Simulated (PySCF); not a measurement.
Gas-phase reaction: H2Te + 4 F2 ⇌ TeF6 + 2 HF

Method: PySCF energies plus ideal-gas RRHO corrections (1 bar). † marks an energy on the PBE0/def2-TZVP geometry and frequencies; other levels use their own. MP2 and CCSD(T) freeze the core. All species are closed-shell singlets. B3LYP is the form with VWN-RPA correlation. Te: scalar-relativistic def2 core potential, no spin-orbit coupling. MP2 isn't extrapolated to the basis-set limit. CCSD(T) isn't extrapolated to the basis-set limit.

```tsv
level	ΔH°(298 K), kJ
B3LYP/def2-TZVP†	-1903
CCSD(T)/def2-SVP†	-1736
HF/def2-TZVP†	-2061
M06-2X/def2-TZVP†	?
MP2/def2-TZVPP†	-2074
PBE/def2-SVP	?
PBE/def2-TZVP†	?
PBE0/def2-QZVP†	-2012
PBE0/def2-SVP†	?
ωB97X-V/def2-TZVP†	-1970
```

Task: Some entries are withheld; supply them.

Result: 
- M06-2X/def2-TZVP†, ΔH°(298 K), kJ: -2077
- PBE/def2-SVP, ΔH°(298 K), kJ: -1703
- PBE/def2-TZVP†, ΔH°(298 K), kJ: -1869
- PBE0/def2-SVP†, ΔH°(298 K), kJ: -1743
